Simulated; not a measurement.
The lowest singlet and triplet of C2H2 (SMILES [C]=C); geometries from B3LYP-D3(BJ)/def2-TZVP, each state relaxed from the structure named, with no frequency check.
Singlet (charge 0, multiplicity 1):
```json
[
 {"atom": "C", "x (Å)": "0.8163", "y (Å)": "-0.0092", "z (Å)": "-0.0001"},
 {"atom": "C", "x (Å)": "-0.4744", "y (Å)": "0.0053", "z (Å)": "0.0000"},
 {"atom": "H", "x (Å)": "-1.0152", "y (Å)": "0.9487", "z (Å)": "-0.0006"},
 {"atom": "H", "x (Å)": "-1.0362", "y (Å)": "-0.9257", "z (Å)": "0.0008"}
]
```
Triplet (charge 0, multiplicity 3):
```xyz
4

C      0.829    -0.009     0.000
C     -0.480     0.005     0.000
H     -1.036     0.945    -0.001
H     -1.057    -0.921     0.000
```

```tsv
level	gap E(singlet) − E(triplet), adiabatic (eV)	cost
R-HF/cc-pVTZ	-0.928	-
U-HF/cc-pVTZ (spin-contaminated)	-0.945	-
R-HF/cc-pVQZ	-0.931	-
U-HF/cc-pVQZ (spin-contaminated)	-0.948	-
R-SVWN5/def2-TZVPP	-2.038	×0.5
R-PBE/def2-TZVPP	-1.886	×1
R-r2SCAN/def2-TZVPP	-1.598	×0.9
R-B3LYP/def2-TZVPP	-2.058	×0.8
R-PBE0/def2-TZVPP	-1.803	×0.6
U-PBE0/def2-TZVPP	-1.803	×0.9
R-BHLYP/def2-TZVPP	-1.991	×0.6
U-BHLYP/def2-TZVPP	-1.991	×1
U-wB97X-V/def2-TZVPP	-2.174	×4
U-wB97M-V/def2-TZVPP	-2.273	×3
R-B2PLYP/def2-TZVPP	-2.057	×0.8
U-MP2/cc-pVTZ (spin-contaminated)	-2.068	-
R-MP2/cc-pVQZ	-2.249	-
U-MP2/cc-pVQZ (spin-contaminated)	-2.130	-
U-SCS-MP2/cc-pVDZ (spin-contaminated)	-2.108	-
U-SCS-MP2/cc-pVTZ (spin-contaminated)	-2.349	-
R-SCS-MP2/cc-pVQZ	-2.570	-
U-SCS-MP2/cc-pVQZ (spin-contaminated)	-2.432	-
R-CCSD/cc-pVDZ	-1.801	-
U-CCSD/cc-pVDZ (spin-contaminated)	-1.796	-
U-CCSD/cc-pVTZ (spin-contaminated)	-1.928	-
R-CCSD(T)/cc-pVDZ	-1.842	×0.5
R-CCSD(T)/cc-pVTZ	-1.985	×2
U-CCSD(T)/cc-pVTZ (spin-contaminated)	-1.979	×3
R-CCSD(T)/cc-pVQZ	-2.021	×20
U-CCSD(T)/cc-pVQZ (spin-contaminated)	-2.016	×20
R-CCSDT/cc-pVDZ	-1.824	-
R-CCSDT(Q)/cc-pVDZ	-1.825	×5
SA-CASSCF(4,4)/cc-pVDZ	-1.515	-
SA-CASSCF(4,4)/cc-pVQZ	-1.579	-
SC-NEVPT2 on SA-CASSCF(4,4)/cc-pVTZ	-2.026	-
FIC-NEVPT4(SD) on SA-CASSCF(4,4)/cc-pVDZ	-1.839	-
FIC-NEVPT4(SD) on SA-CASSCF(4,4)/cc-pVTZ	-1.996	-
FIC-MRCISD+Q on SA-CASSCF(4,4)/cc-pVDZ	-1.835	-
FIC-MRCISD+Q on SA-CASSCF(4,4)/cc-pVTZ	-1.986	-
FIC-MRCISD+Q on SA-CASSCF(4,4)/cc-pVQZ	-2.025	-
```

The rows run from -2.570 (R-SCS-MP2/cc-pVQZ) to -0.928 eV (R-HF/cc-pVTZ). In cc-pVQZ the value moves R-HF -0.931, R-MP2 -2.249, R-CCSD(T) -2.021, a shift of -1.090 from R-HF to R-CCSD(T). From cc-pVTZ (spin-contaminated) to cc-pVQZ (spin-contaminated) U-CCSD(T) changes by -0.036. The 7 R-functionals in def2-TZVPP without D3 or D4 span 0.460, from R-B3LYP to R-r2SCAN.

A positive gap puts the triplet lower; no zero-point energy. R- takes a restricted singlet. U- takes an unrestricted singlet (broken symmetry where lower, unprojected). The triplet is unrestricted in single-reference levels. Active spaces average the two states.

Correlated levels freeze the cores.

Doubts at one or more of the structures used: a restricted determinant that unrestricted orbitals would lower (R-HF/cc-pVTZ, R-HF/cc-pVQZ, R-MP2/cc-pVQZ, R-SCS-MP2/cc-pVQZ, R-CCSD/cc-pVDZ, R-CCSD(T)/cc-pVDZ, R-CCSD(T)/cc-pVTZ, R-CCSD(T)/cc-pVQZ, R-CCSDT/cc-pVDZ, R-CCSDT(Q)/cc-pVDZ); a spin-contaminated determinant (R-HF/cc-pVTZ, R-HF/cc-pVQZ, R-MP2/cc-pVQZ, R-SCS-MP2/cc-pVQZ, R-CCSD/cc-pVDZ, R-CCSD(T)/cc-pVDZ, R-CCSD(T)/cc-pVTZ, R-CCSD(T)/cc-pVQZ, R-CCSDT/cc-pVDZ, R-CCSDT(Q)/cc-pVDZ); T1 above 0.05 (R-CCSD/cc-pVDZ, U-CCSD/cc-pVDZ (spin-contaminated), U-CCSD/cc-pVTZ (spin-contaminated), R-CCSD(T)/cc-pVDZ, R-CCSD(T)/cc-pVTZ, U-CCSD(T)/cc-pVTZ (spin-contaminated), R-CCSD(T)/cc-pVQZ, U-CCSD(T)/cc-pVQZ (spin-contaminated), R-CCSDT/cc-pVDZ, R-CCSDT(Q)/cc-pVDZ).

Programs: an electronic-structure code (Gaussian orbitals). Values without a source in brackets are computed.

Costs are rough ratios of core time to R-PBE/def2-TZVPP (about 3 s over the structures, on one shared machine); a dash marks a level with no comparable run of its own. 

Measured: singlet below triplet (a) by 16660 ± 50 cm-1 = 47.6 kcal/mol (with zero-point energy) [Jacox, NIST Chemistry WebBook].

The program is an electronic-structure code.
